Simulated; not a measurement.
**Worked sum: energy of one form of CeTaN3 over another**

This concerns the energy of one form of CeTaN3 over another. The value is E(A) − E(B), in meV per atom.

A: CeTaN3 (cubic perovskite, Pm-3m), 5 atoms in the cell; this is a structure built by hand that this text hasn't matched to a measured one; metallic (partly filled levels) with PBE; spin state with PBE: no moments.
```xyz
5
Lattice="4.0559 0.0000 0.0000 0.0000 4.0559 0.0000 0.0000 0.0000 4.0559" Properties=species:S:1:pos:R:3 pbc="T T T"
Ce     0.0000     0.0000     0.0000
Ta     2.0280     2.0280     2.0280
N      2.0280     2.0280     0.0000
N      2.0280     0.0000     2.0280
N      0.0000     2.0280     2.0280
```

B: CeTaN3 (R3c), 10 atoms in the cell; this is a structure built by hand that this text hasn't matched to a measured one; spin state with PBE: no moments.
```xyz
10
Lattice="2.8381 1.6386 4.6836 -2.8381 1.6386 4.6836 0.0000 -3.2771 4.6836" Properties=species:S:1:pos:R:3 pbc="T T T"
Ce     0.0000     0.0000     6.6914
Ce     0.0000     0.0000    13.7168
Ta     0.0000     0.0000     2.9602
Ta     0.0000     0.0000     9.9856
N      1.7321    -0.3929    10.9194
N     -1.2063    -1.3036    10.9194
N     -0.5258     1.6965    10.9194
N      1.1060     1.2457     8.5776
N     -1.6318     0.3350     8.5776
N      0.5258    -1.5807     8.5776
```

Setting: static, neutral cells (PAW) whose structures rest at the PBE level. The program runs with its default PAW set. Other levels take these structures. The lattices are those relaxed with PBE, so at other levels the solids can be strained. The PAW files were made for PBE and serve at the other functionals too. Space groups of crystals are read within 0.01 Å. Spin-orbit coupling is left out. Runs with 4f elements can settle in higher electronic states, so these values are less sure. No phonons were computed, so the higher form may be unstable once its symmetry is let go.

Total energies of the cells in eV, at zero smearing width. They compare only within one column; the weights balance every element.

```tsv
cell	atoms	weight	LDA
A: CeTaN3 (cubic perovskite)	5	+2	-17207.53412
B: CeTaN3 (R3c)	10	−1	-34417.56282
```

LDA: 2 × (-17207.53412) − (-34417.56282) = 2.495 eV; dividing by 10 atoms gives 249 meV/atom.

What follows from the LDA value: Against the thermal energy at 300 K, k_BT = 25.9 meV, the difference of 249.5 meV per atom is 9.6 k_BT. To turn the order at 1000 K, where k_BT = 86.2 meV, the higher one would need 2.9 k_B per atom more entropy.
